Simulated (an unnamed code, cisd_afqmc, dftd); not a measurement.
Species: AlF, charge 0, singlet. AlF (SMILES [Al][F]).
B3LYP-D3(BJ)/def2-TZVP minimum from the unnamed code:
```xyz
2

Al     0.0000     0.0000    -0.6838
F      0.0000     0.0000     0.9878
```

Quantity: enthalpy of formation at 298 K (by atomisation, with harmonic B3LYP-D3(BJ) thermal terms and the atoms' measured values of the G2/97 table; no spin-orbit terms), in kcal/mol. Open shells are spin-unrestricted; no spin-orbit coupling. Correlated methods leave the cores frozen. Rows without X2C or -DK are non-relativistic. The Monte Carlo rows (phaseless AFQMC, CISD trial, step 0.005/hartree) carry one-sigma bars that omit the constraint's bias. Outlying blocks are dropped, and bars are widened where a walk drifts. Over all cases where full CI ran beside it in this data, AFQMC minus full CI had a median of +0.1 mEh and passed +0.4 mEh in a tenth of the cases. CBS(X,Y): correlation extrapolated as X^-3, Hartree-Fock from the larger set (Q,5: extrapolated as (X+1)exp(-9√X)). A bracket is a step between two methods taken in the basis named. Functionals run without relativity, which enters their misses. Double hybrids freeze cores in their MP2 part. '+ core + X2C': CCSD(T) terms for core correlation (cc-pwCVTZ, 1s frozen past Ne) and scalar relativity (cc-pVTZ-DK). For partners of very few electrons the exact lower level stands in for a higher one.

```
level                                                                                                                               program  enthalpy of formation at 298 K (kcal/mol)  difference against the last row
----------------------------------------------------------------------------------------------------------------------  -------------------  -----------------------------------------  -------------------------------
PBE/def2-TZVPD                                                                                                                      unnamed                                      -64.6                              0.8
r2SCAN-D3(BJ)/def2-TZVPD                                                                                                    unnamed + dftd3                                      -61.2                              4.2
r2SCAN-D4/def2-TZVPD                                                                                                        unnamed + dftd4                                      -61.2                              4.2
PBE0-D3(BJ)/def2-TZVPD                                                                                                      unnamed + dftd3                                      -58.5                              6.9
B2PLYP-D4/def2-TZVPD                                                                                                        unnamed + dftd4                                      -63.1                              2.3
MP2/cc-pV(T+d)Z                                                                                                                     unnamed                                      -67.3                             -1.9
CCSD/cc-pV(Q+d)Z                                                                                                                    unnamed                                      -60.3                              5.1
CCSD/CBS(cc-pV(Q+d)Z,cc-pV(5+d)Z)                                                                                                   unnamed                                      -62.2                              3.2
CCSD(T)/cc-pV(D+d)Z                                                                                                                 unnamed                                      -47.9                             17.5
CCSD(T)/cc-pV(T+d)Z                                                                                                                 unnamed                                      -59.0                              6.4
CCSD(T)/cc-pV(Q+d)Z                                                                                                                 unnamed                                      -63.5                              1.9
CCSDT(Q)/cc-pV(T+d)Z                                                                                                                unnamed                                      -58.9                              6.5
CCSDTQ/cc-pV(D+d)Z                                                                                                                  unnamed                                      -48.0                             17.4
CCSD(T)/CBS(cc-pV(Q+d)Z,cc-pV(5+d)Z) + [AFQMC/CISD - CCSD(T)]/cc-pV(T+d)Z + core + X2C                                 unnamed + cisd_afqmc                                -65.4 ± 0.3                              0.0
CCSD(T)/CBS(cc-pV(Q+d)Z,cc-pV(5+d)Z) + [CCSDT(Q) - CCSD(T)]/cc-pV(T+d)Z + core + X2C                                                unnamed                                      -65.5                             -0.1
CCSD(T)/CBS(cc-pV(Q+d)Z,cc-pV(5+d)Z) + [CCSDT(Q) - CCSD(T)]/cc-pV(Q+d)Z + [CCSDTQ - CCSDT(Q)]/cc-pV(D+d)Z + core + X2C              unnamed                                      -65.4                              0.0
```
